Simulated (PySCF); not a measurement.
Gas-phase reaction: 2 i-Si4H10 + 3 SiF2 = 2 SiHF3 + 3 c-Si3H6

Computed with PySCF and rigid-rotor harmonic-oscillator thermochemistry at 1 bar. † marks an energy on the PBE0/def2-TZVP geometry and frequencies. CCSD(T) freezes the core. All species are closed-shell singlets. c-Si3H6: computed as isolated molecules; such fragments, hydroxides, amides, oligomers or adducts are transient or little studied in the gas. CCSD(T) isn't extrapolated to the basis-set limit. The harmonic model lacks anharmonicity and excited electronic states, which grow with temperature; levels with a mode under 35 cm⁻¹ are left out. Internal rotation in i-Si4H10 is treated as a harmonic vibration of one conformer, which makes the entropy rough.

ΔH° and ΔS° at 298 K: BLYP/def2-TZVP† 56 kJ, -110 J/K; CCSD(T)/def2-SVP† 28 kJ, -110 J/K; HF/def2-TZVP† 11 kJ, -110 J/K.

Q: With the heat capacities included, give log10 K (1 bar) at 500, 1200, 1400, 1600, 2000 K from BLYP/def2-TZVP†, CCSD(T)/def2-SVP†, HF/def2-TZVP†.

A: 
```
T (K)  BLYP/def2-TZVP†  CCSD(T)/def2-SVP†  HF/def2-TZVP†
-----  ---------------  -----------------  -------------
500              -11.6               -8.6           -6.9
1200              -8.1               -6.9           -6.1
1400              -7.8               -6.7           -6.1
1600              -7.5               -6.6           -6.0
2000              -7.1               -6.4           -5.9
```
